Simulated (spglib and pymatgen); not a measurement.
The cell below is in an arbitrary setting: basis, origin, orientation and order of atoms are not standard.

```cif
data_Ga4Pd4Tm4
_chemical_formula_sum 'Ga4 Pd4 Tm4'
_space_group_name_H-M_alt 'P 1'
_space_group_IT_number 1
_cell_length_a 8.72779
_cell_length_b 7.53178
_cell_length_c 8.12397
_cell_angle_alpha 90.000
_cell_angle_beta 74.082
_cell_angle_gamma 30.349
loop_
_space_group_symop_operation_xyz
  'x, y, z'
loop_
_atom_site_label
_atom_site_type_symbol
_atom_site_fract_x
_atom_site_fract_y
_atom_site_fract_z
_atom_site_occupancy
Ga1 Ga 0.25447 0.35826 0.60814 1
Ga2 Ga 0.75447 0.51196 0.10814 1
Ga3 Ga 0.61167 0.50106 0.75094 1
Ga4 Ga 0.11167 0.65476 0.25094 1
Pd1 Pd 0.21363 0.88094 0.14898 1
Pd2 Pd 0.15251 0.13208 0.71010 1
Pd3 Pd 0.71363 0.07096 0.64898 1
Pd4 Pd 0.65251 0.94206 0.21010 1
Tm1 Tm 0.94854 0.44146 0.41407 1
Tm2 Tm 0.41760 0.57156 0.44501 1
Tm3 Tm 0.44854 0.04062 0.91407 1
Tm4 Tm 0.91760 0.97240 0.94501 1
```

**Question.** Determine the space group and list the independent atoms.

**Answer.** Orthorhombic, point group mmm, Pearson symbol oP12; the primitive cell holds 12 atoms. Sites, in one of the equivalent choices of origin:

Space group Pnma (No. 62); a = 6.8229 Å, b = 4.4098 Å, c = 7.5318 Å, α = 90.00°, β = 90.00°, γ = 90.00°

```json
[
 {"atom": "Tm", "site": "4c", "symmetry": ".m.", "x": "0.4845", "y": "0.2500", "z": "0.2004"},
 {"atom": "Ga", "site": "4c", "symmetry": ".m.", "x": "0.1786", "y": "0.7500", "z": "0.0769"},
 {"atom": "Pd", "site": "4c", "symmetry": ".m.", "x": "0.2194", "y": "0.2500", "z": "0.9050"}
]
```

The structure is the DFT-relaxed one (GGA, GGA+U or r2SCAN) of Materials Project entry mp-1103022. By spglib and pymatgen, symprec 0.01 Å.
